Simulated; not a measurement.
Starting geometry of a relaxation: [GeH3(tBu)]+, multiplicity 2.

```xyz
17

Ge     0.7200     1.7129     0.2096
C     -0.1075    -0.1471    -0.0451
C     -0.2507    -0.7770     1.3470
C      0.8864    -0.9729    -0.8440
C     -1.4127    -0.0277    -0.7210
H      1.9810     1.6852     1.0401
H      1.1184     2.2545    -1.0945
H     -0.1982     2.6436     0.8156
H     -0.6596    -1.8144     1.2633
H      0.7346    -0.8686     1.8889
H     -0.8943    -0.1325     1.9935
H      1.8450    -1.0792    -0.4087
H      0.9967    -0.5534    -1.8379
H      0.4900    -2.0182    -0.9938
H     -1.2991     0.4454    -1.7083
H     -2.0739     0.6771    -0.0932
H     -1.8761    -1.0276    -0.8116
```
Charge +1, spin multiplicity 2.

The numbers are results of PBE0/def2-TZVP, unrestricted, not measurements.

After 11 energy evaluations the energy has fallen by 26.7 kcal/mol and the intended bonds are there, in a shape that is four-coordinate with largest angles of 117° and 117°. The end point (C3v): minimum.

Final distances Ge1–C2 2.301 Å, Ge1–H6 1.524 Å, Ge1–H7 1.524 Å, Ge1–H8 1.524 Å; angles at Ge1 100, 100, 100, 117, 117, 117°.

No other multiplicity that converged ends lower. At the end point <S²> = 0.75. Bonds are judged by distance (1.2 times the sum of covalent radii, 1.32 for bridging hydrogen, 1.5 where pieces are held stiffly; atoms across a flat four-ring of two O, N, S or halogen bridges, and doubly bridged s-block atoms, are not joined).

The first relaxation and Hessian took around 28 core-minutes (rough).
